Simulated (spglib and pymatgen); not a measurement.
# Dy2PdPt in Pmc2₁

```cif
data_Dy4Pd2Pt2
_chemical_formula_sum 'Dy4 Pd2 Pt2'
_space_group_name_H-M_alt 'Pmc21'
_space_group_IT_number 26
_space_group_name_Hall 'P 2c -2'
_cell_length_a 4.54783
_cell_length_b 5.51589
_cell_length_c 6.96806
_cell_angle_alpha 90.000
_cell_angle_beta 90.000
_cell_angle_gamma 90.000
loop_
_space_group_symop_operation_xyz
  'x, y, z'
  '-x, -y, z+1/2'
  '-x, y, z'
  'x, -y, z+1/2'
loop_
_atom_site_label
_atom_site_type_symbol
_atom_site_symmetry_multiplicity
_atom_site_Wyckoff_symbol
_atom_site_fract_x
_atom_site_fract_y
_atom_site_fract_z
_atom_site_occupancy
Dy1 Dy 2 a 0.00000 0.10438 0.68388 1
Dy2 Dy 2 b 0.50000 0.38779 0.31713 1
Pd1 Pd 2 a 0.00000 0.40831 0.04145 1
Pt1 Pt 2 b 0.50000 0.09974 0.95754 1
```

Task: Decompose the zone-centre vibrations into irreducible representations and say which are IR or Raman active.

Result: Point group mm2, 8 atoms in the primitive cell, 24 modes. Γ = 8A1 + 4A2 + 4B1 + 8B2. Acoustic: A1 + B1 + B2. IR active: 7A1 + 3B1 + 7B2. Raman active: 7A1 + 4A2 + 3B1 + 7B2. Silent: none. (Labels as in phonopy's character tables, standard setting.)

The structure is the DFT-relaxed one (GGA, GGA+U or r2SCAN) of Materials Project entry mp-1225328. By spglib and pymatgen, symprec 0.01 Å.
